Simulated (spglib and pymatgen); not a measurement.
Space group P6₃cm (No. 185); a = 12.996 Å, b = 12.996 Å, c = 6.533 Å, α = 90.00°, β = 90.00°, γ = 120.00°

| atom | site | symmetry | x | y | z |
|---|---|---|---|---|---|
| Rb | 6c | ..m | 0.3337 | 0.3337 | 0.8097 |
| Mn | 4b | 3.. | 0.3333 | 0.6667 | 0.1090 |
| Mn | 2a | 3.m | 0.0000 | 0.0000 | 0.4981 |
| Br | 12d | 1 | 0.3311 | 0.5015 | 0.3605 |
| Br | 6c | ..m | 0.1638 | 0.1638 | 0.2429 |

**Question.** Treat the ions as point charges Rb +1, Mn +2, Br -1: what are the Madelung potentials and the lattice sum per formula unit?

**Answer.** Ewald energy -31.28 eV per RbMnBr3 (-3019 kJ/mol). Potentials: Rb (6c) -7.64 V, Mn (4b) -14.10 V, Mn (2a) -14.23 V, Br (12d) 8.89 V, Br (6c) 8.84 V (zero of potential: the cell average). This is the point-charge term alone, without repulsion, polarisation or covalency.

Coordinates from mp-568231 of the Materials Project (computed, not measured). By spglib and pymatgen, symprec 0.01 Å.
